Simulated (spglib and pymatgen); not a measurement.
Pr₂Ni₇: a form to analyse

```cif
data_Ni42Pr12
_chemical_formula_sum 'Pr12 Ni42'
_space_group_name_H-M_alt 'R-3m :H'
_space_group_IT_number 166
_space_group_name_Hall '-R 3 2"'
_cell_length_a 4.99831
_cell_length_b 4.99831
_cell_length_c 36.80785
_cell_angle_alpha 90.000
_cell_angle_beta 90.000
_cell_angle_gamma 120.000
loop_
_atom_site_label
_atom_site_type_symbol
_atom_site_symmetry_multiplicity
_atom_site_Wyckoff_symbol
_atom_site_fract_x
_atom_site_fract_y
_atom_site_fract_z
_atom_site_occupancy
Pr1 Pr 6 c 0.00000 0.00000 0.05090 1
Pr2 Pr 6 c 0.00000 0.00000 0.14727 1
Ni1 Ni 3 b 0.00000 0.00000 0.50000 1
Ni2 Ni 6 c 0.00000 0.00000 0.27834 1
Ni3 Ni 6 c 0.00000 0.00000 0.38785 1
Ni4 Ni 9 e 0.00000 0.50000 0.00000 1
Ni5 Ni 18 h 0.00101 0.50050 0.10857 1
```

Question: Compute the powder pattern for Ag Kα radiation (λ = 0.560885 Å).

Answer: Simulated powder pattern, Ag Kα, λ = 0.560885 Å (kinematic, ideal powder, no thermal factors, no anomalous dispersion; the 30 strongest lines at most, above 1 %, up to 2θ = 30°):

| 2θ (°) | d (Å) | I/Imax (%) | hkl |
|---|---|---|---|
| 11.48 | 2.804 | 37 | (1 0 -1 10) |
| 12.16 | 2.647 | 30 | (0 1 -1 11) |
| 12.89 | 2.499 | 44 | (1 1 -2 0) |
| 14.34 | 2.247 | 6.6 | (0 1 -1 14) |
| 14.92 | 2.161 | 34 | (0 2 -2 1) |
| 14.99 | 2.150 | 9.1 | (2 0 -2 2) |
| 15.11 | 2.133 | 100 | (1 1 -2 9) |
| 15.30 | 2.107 | 4.5 | (0 2 -2 4) |
| 15.52 | 2.076 | 3.7 | (2 0 -2 5) |
| 15.77 | 2.045 | 17 | (0 0 0 18) |
| 16.11 | 2.001 | 6.1 | (0 2 -2 7) |
| 16.47 | 1.958 | 13 | (2 0 -2 8) |
| 16.65 | 1.937 | 7.4 | (1 1 -2 12) |
| 16.65 | 1.936 | 8.0 | (0 1 -1 17) |
| 18.41 | 1.753 | 5.5 | (0 0 0 21) |
| 19.06 | 1.694 | 4.3 | (0 1 -1 20) |
| 21.62 | 1.495 | 13 | (2 1 -3 10) |
| 22.00 | 1.470 | 12 | (1 2 -3 11) |
| 22.41 | 1.443 | 9.8 | (0 2 -2 19) |
| 22.41 | 1.443 | 9.1 | (3 0 -3 0) |
| 22.54 | 1.435 | 11 | (1 1 -2 21) |
| 23.08 | 1.402 | 13 | (2 0 -2 20) |
| 23.79 | 1.361 | 26 | (0 3 -3 9)+(3 0 -3 9) |
| 24.81 | 1.305 | 4.5 | (1 2 -3 17) |
| 25.94 | 1.250 | 24 | (2 2 -4 0) |
| 28.45 | 1.141 | 5.5 | (1 3 -4 10) |
| 28.74 | 1.130 | 4.9 | (3 1 -4 11) |
| 28.91 | 1.124 | 3.5 | (0 2 -2 28) |
| 29.16 | 1.114 | 4.8 | (0 3 -3 21)+(3 0 -3 21) |
| 29.50 | 1.101 | 7.2 | (1 1 -2 30) |

Structure: Materials Project mp-1189779, relaxed with DFT. Worked out with spglib and pymatgen to 0.01 Å.
